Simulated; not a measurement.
Input for the program: U-CCSD(T)/cc-pV(D+d)Z on AlF, a point of a bond scan (R = 2.507 Å). Files ending in .json are basis or fitting sets from the Basis Set Exchange.

Input for the program:
```yaml
crystal:
  periodic: [false, false, false]
  atoms:
    - {symbol: Al, position_ang: [-0.00000000, -0.00000000, -0.68383978]}
    - {symbol: F, position_ang: [0.00000000, 0.00000000, 1.82357273]}
basis:
  gaussian:
    orbitals: cc-pV_D+d_Z.json
correlation: {method: ccsd_t, electrons: outside_noble_gas}
scf: {omitted_lower_state_checks: [cluster_reference]}
magnetization: {spin_polarized: true, initial_magnetization: 0}
```

The head of its log:

```
WARN dft: RAYON_NUM_THREADS=1 ignored (pool sized by the plan → 1); use --threads N
Functional definition: HF
these checks for a lower state are left out or cut short: cluster_reference
integrals: 0.01 GiB planned
378 factors; integrals over basis functions are off by at most 1.0e-3 eV
mean field: 0.07 GiB planned
mean field evaluation 1: about -9284.7078 eV, gradient 2.7e1 eV
mean field evaluation 2: about -9284.7126 eV, gradient 2.7e1 eV
mean field evaluation 4: about -9287.6719 eV, gradient 1.5e0 eV
mean field evaluation 8: about -9287.7220 eV, gradient 1.6e-1 eV
mean field evaluation 16: about -9280.9501 eV, gradient 3.2e1 eV
mean field evaluation 32: about -9286.7377 eV, gradient 1.3e1 eV
mean field evaluation 64: about -9281.2805 eV, gradient 9.2e-1 eV
mean field evaluation 96: about -9286.4975 eV, gradient 5.0e0 eV
mean field evaluation 128: about -9284.8637 eV, gradient 6.7e0 eV
mean field evaluation 160: about -9287.0418 eV, gradient 2.7e0 eV
mean field -9287.72279107 eV, -341.3175171274 hartree, gradient 2.1e-6 eV, S^2 0.000000; 13 other end points of the search recorded, 0 dependent functions left out
6 core orbitals not correlated
reference -9287.72279107 eV, -341.3175171274 hartree; 5, 5 occupied and 26, 26 virtual orbitals, 378 factors
```

Question: What total energy does the run end on?

Answer: -341.5758 hartree (reference determinant -341.3175, T1 diagnostic 0.035).
